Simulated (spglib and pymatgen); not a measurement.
**Mn2InSbO6 structure problem**

The cell below is in an arbitrary setting: basis, origin, orientation and order of atoms are not standard.

```cif
data_In2Mn4O12Sb2
_chemical_formula_sum 'In2 Mn4 O12 Sb2'
_space_group_name_H-M_alt 'P 1'
_space_group_IT_number 1
_cell_length_a 10.87229
_cell_length_b 6.35987
_cell_length_c 9.06895
_cell_angle_alpha 135.276
_cell_angle_beta 89.828
_cell_angle_gamma 55.433
loop_
_space_group_symop_operation_xyz
  'x, y, z'
loop_
_atom_site_label
_atom_site_type_symbol
_atom_site_fract_x
_atom_site_fract_y
_atom_site_fract_z
_atom_site_occupancy
In1 In 0.37629 0.58116 0.00659 1
In2 In 0.86789 0.09896 0.32999 1
Mn1 Mn 0.06269 0.78606 0.52049 1
Mn2 Mn 0.24909 0.21536 0.63129 1
Mn3 Mn 0.55929 0.02036 0.12809 1
Mn4 Mn 0.75739 0.69246 0.30649 1
O1 O 0.90379 0.97346 0.03169 1
O2 O 0.50969 0.45426 0.16039 1
O3 O 0.72239 0.81656 0.60679 1
O4 O 0.11209 0.34566 0.47729 1
O5 O 0.38329 0.97086 0.04599 1
O6 O 0.61039 0.29836 0.44499 1
O7 O 0.24229 0.81886 0.59329 1
O8 O 0.38709 0.37776 0.67739 1
O9 O 0.23049 0.43786 0.97739 1
O10 O 0.01129 0.50786 0.19619 1
O11 O 0.85579 0.42106 0.68459 1
O12 O 0.76869 0.37396 0.95289 1
Sb1 Sb 0.31149 0.89576 0.81859 1
Sb2 Sb 0.81219 0.90306 0.82349 1
```

Question: Find the space group, the conventional cell and the occupied Wyckoff positions.

Answer: Triclinic, point group 1, Pearson symbol aP20; the primitive cell holds 20 atoms. Sites, in one of the equivalent choices of origin:

Space group P1 (No. 1); a = 6.3599 Å, b = 6.3823 Å, c = 6.3878 Å, α = 90.95°, β = 90.96°, γ = 90.75°

```tsv
atom	site	symmetry	x	y	z
Mn	1a	1	0.5611	0.0550	0.7476
Mn	1a	1	0.9427	0.2480	0.4374
Mn	1a	1	0.2529	0.4315	0.9457
Mn	1a	1	0.4378	0.9508	0.2510
In	1a	1	0.0604	0.7505	0.5646
In	1a	1	0.7464	0.5655	0.0562
Sb	1a	1	0.4982	0.4977	0.4998
Sb	1a	1	0.0013	0.0033	0.0005
O	1a	1	0.0417	0.6968	0.9107
O	1a	1	0.7018	0.9080	0.0441
O	1a	1	0.9131	0.0377	0.6980
O	1a	1	0.9551	0.3031	0.0921
O	1a	1	0.2993	0.0892	0.9570
O	1a	1	0.0900	0.9570	0.3004
O	1a	1	0.8005	0.5755	0.4188
O	1a	1	0.5733	0.4230	0.7987
O	1a	1	0.4177	0.7969	0.5716
O	1a	1	0.1970	0.4321	0.5754
O	1a	1	0.4325	0.5751	0.1996
O	1a	1	0.5774	0.2032	0.4306
```

Coordinates from mp-1222032 of the Materials Project (computed, not measured). Analysis: spglib and pymatgen, 0.01 Å.
